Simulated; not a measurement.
A self-consistent single point of FeNi3 (Pm-3m, 4 atoms in the cell) with the unnamed code.

Method of the run: PBE, harder PAW files (source: dft) (plane waves; the unnamed code).

```xyz
4
Lattice="3.5343 0.0000 0.0000 0.0000 3.5343 0.0000 0.0000 0.0000 3.5343" Properties=species:S:1:pos:R:3 pbc="T T T"
Fe     0.0000     0.0000     0.0000
Ni     0.0000     1.7671     1.7671
Ni     1.7671     0.0000     1.7671
Ni     1.7671     1.7671     0.0000
```
Moments meant for the start (each program seeds them in its own way; μB, in the order of the atoms Fe Ni Ni Ni): 4.0 2.0 2.0 2.0.

Reference input (self-consistent single point, DFT, PBE, plane waves, harder PAW files (source: dft)): basis.ecutwfc = 920 eV; kpoints.mp_grid.grid = 12 12 12; hamiltonian.xc = pbe; hamiltonian.pseudopotentials = {kind: paw, source: dft}; magnetization.spin_polarized = true; scf.occupations.method = cold; scf.occupations.width = 0.2 eV. This run's input differs from it in these lines:

Input for the unnamed code:
```diff
@@ -14,3 +14,3 @@
 kpoints:
-  mp_grid: { grid: [12, 12, 12] }
+  mp_grid: { grid: [8, 8, 8] }
 hamiltonian:
```

The program printed (abridged):

```
SCF iter   1: F=—  HF=-22002.659333 eV  |F-HF|=—  |Δ(HF+E_count)|=         —  Δρ=1.26e-1 (↑1.26e-1 ↓1.20e-1)  dr2=9.93e-1  dr2_m=5.90e0  M=5.212 μB ∫|m|=5.467 μB  β_m=0.30  ethr=1.42e-3  ⟨swp⟩=1.0  Hψ=14710  notcnv=0
Mixer restart at iter 1: flushing history
all-band conjugate gradients solve this SCF's bands
preconditioner: auto → Kerker (q_TF=auto, 2.946 Å⁻¹)
spin=Collinear: Kerker preconditioning applied to the charge; magnetization (m = ρ↑ − ρ↓) channel mixes plain (no charge-response kernel on spin).
   [... lines left out ...]
SCF iter  14: F=—  HF=-22002.280442 eV  |F-HF|=—  |Δ(HF+E_count)|=   1.85e-8  S|Δr|=    0.00e0  Δρ=5.27e-5 (↑3.72e-6 ↓5.27e-5)  dr2=1.63e-6  dr2_m=2.52e-7  M=4.859 μB ∫|m|=5.356 μB  β_m=0.83  ethr=8.21e-9  ⟨swp⟩=1.0  Hψ=3021  notcnv=0  defer=139
SCF iter  15: F=-22002.280441 eV  HF=-22002.280441 eV  |F-HF|=3.67e-8  |Δ(HF+E_count)|=   7.38e-8  S|Δr|=    0.00e0  Δρ=6.54e-6 (↑1.40e-6 ↓6.54e-6)  dr2=3.52e-8  dr2_m=3.01e-9  M=4.859 μB ∫|m|=5.356 μB  ethr=1.43e-10  ⟨swp⟩=7.2  Hψ=13476  notcnv=0
SCF 1 converged in 15 iterations: F = -22002.280441 eV  dr2 = 3.52e-8
Stability not checked (fill_not_monotonic)
Magnetization: 4.8588 μB (37.4294 up, 32.5706 down)
Absolute magnetization: 5.3559 μB (∫|ρ↑−ρ↓|, with the PAW one-centre terms)
Spin contamination: 0.1046 ħ² per cell (⟨S²⟩ above its minimum at these occupations)
Per-site moments (μB) at R_I (Å): [(2.9116103401502906, 1.030887467274466), (0.7002995756806655, 1.030887467274466), (0.7002995756806657, 1.030887467274466), (0.7002995756806651, 1.030887467274466)]
Free energy (F): -22002.280441 eV
Internal energy: -22002.269687 eV  (E = F + TS)
E sigma→0 (E₀):  -22002.276857 eV
   [... lines left out ...]
Fermi energy:    18.942907 eV
   [... lines left out ...]
  atom   1  Fe    -0.00000000    -0.00000000    -0.00000000
   [... zero for the other atoms too ...]
--- Stress (GPa, compression-positive) ---
        1.760469       0.000000       0.000000
       -0.000000       1.760469       0.000000
        0.000000       0.000000       1.760469
  P = ⅓ Tr σ = 1.7605 GPa (17.605 kbar)
  The stress holds the Pulay correction. Without it, at fixed plane waves, as pw.x and ABINIT print it: P = 1.7548 GPa
```

The run converged in 15 iterations. Against the reference run the free energy rises by 1.5 meV/atom, the pressure goes from 1.63 to 1.76 GPa and the size of the net moment stays at 1.21 μB/atom.

The starting cell comes from a database of computed structures (which also holds hypothetical and non-ambient phases and stackings), without a prior relaxation at this level. Its lattice was rescaled by a random factor within 2.5 % of one. The magnetic order is the one reached from the typed start; others were not searched systematically. The unnamed code's pressure includes its estimate of the finite-basis (Pulay) stress.
